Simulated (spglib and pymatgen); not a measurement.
Simulated powder pattern, Co Kα, λ = 1.79026 Å (kinematic, ideal powder, no thermal factors, no anomalous dispersion; the 14 strongest lines at most, above 1 %, up to 2θ = 90°):

| 2θ (°) | I/Imax (%) |
|---|---|
| 25.56 | 2.7 |
| 32.34 | 26 |
| 37.82 | 100 |
| 43.09 | 57 |
| 50.42 | 43 |
| 56.05 | 27 |
| 61.18 | 8.7 |
| 68.44 | 29 |
| 70.76 | 3.2 |
| 74.08 | 14 |
| 78.71 | 21 |
| 84.10 | 9.9 |
| 86.31 | 20 |
| 89.73 | 7.6 |

Problem. Which structure gives this pattern?
A. LaGe3Rh, I4mm (No. 107), a = b = 4.4322 Å, c = 10.1013 Å, α = β = γ = 90.00°
B. La(GeRh)2, I4/mmm (No. 139), a = b = 4.1943 Å, c = 10.6072 Å, α = β = γ = 90.00°
C. LaAsRh, I4₁md (No. 109), a = b = 4.2032 Å, c = 14.9619 Å, α = β = γ = 90.00°
D. La(SiRh)2, I4/mmm (No. 139), a = b = 4.1236 Å, c = 10.3461 Å, α = β = γ = 90.00°

Solution. C, LaAsRh, I4₁md (No. 109), a = b = 4.2032 Å, c = 14.9619 Å, α = β = γ = 90.00°

Other candidates: La(SiRh)2, DFT-relaxed, Materials Project mp-5936; La(GeRh)2, DFT-relaxed, Materials Project mp-4562; LaGe3Rh, DFT-relaxed, Materials Project mp-13123.

Coordinates from mp-10956 of the Materials Project (computed, not measured). Worked out with spglib and pymatgen to 0.01 Å.
